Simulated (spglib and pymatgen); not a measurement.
The cell below is in an arbitrary setting: basis, origin, orientation and order of atoms are not standard.

```
CELL_PARAMETERS angstrom
      7.57386    -7.57386     0.00000
      3.78693    -3.78693     3.78693
     -3.78693    -3.78693    11.36079
ATOMIC_POSITIONS crystal
  Mn 0.33608 0.75089 0.18742
  Mn 0.83608 0.25089 0.68742
  Mn 0.83608 0.75089 0.18742
  Nd 0.33608 0.25089 0.68742
  O  0.66292 0.70520 0.20265
  O  0.11723 0.98497 0.98380
  O  0.22809 0.27848 0.87581
  O  0.25568 0.92692 0.79541
  O  0.85131 0.40882 0.49903
  O  0.00924 0.79658 0.17219
  O  0.44407 0.22330 0.49903
  O  0.93171 0.76325 0.39104
  O  0.41648 0.57486 0.57943
  O  0.82085 0.09296 0.87581
  O  0.55493 0.51681 0.39104
  O  0.74045 0.73853 0.98380
  V  0.33608 0.25089 0.18742
  V  0.33608 0.75089 0.68742
  V  0.83608 0.25089 0.18742
  V  0.83608 0.75089 0.68742
```

What is the symmetry of this crystal? Give space group, standard cell and sites.

Cubic, point group m-3, Pearson symbol cI40; the primitive cell holds 20 atoms. Sites, in one of the equivalent choices of origin:

Space group Im-3 (No. 204); a = b = c = 7.574 Å, α = β = γ = 90.00°

| atom | site | symmetry | x | y | z |
|---|---|---|---|---|---|
| Nd | 2a | m-3. | 0.0000 | 0.0000 | 0.0000 |
| Mn | 6b | mmm.. | 0.0000 | 0.0000 | 0.5000 |
| V | 8c | .-3. | 0.2500 | 0.2500 | 0.2500 |
| O | 24g | m.. | 0.0000 | 0.2964 | 0.1884 |

Structure: Materials Project mp-1105305, relaxed with DFT. (spglib and pymatgen; tolerance 0.01 Å.)
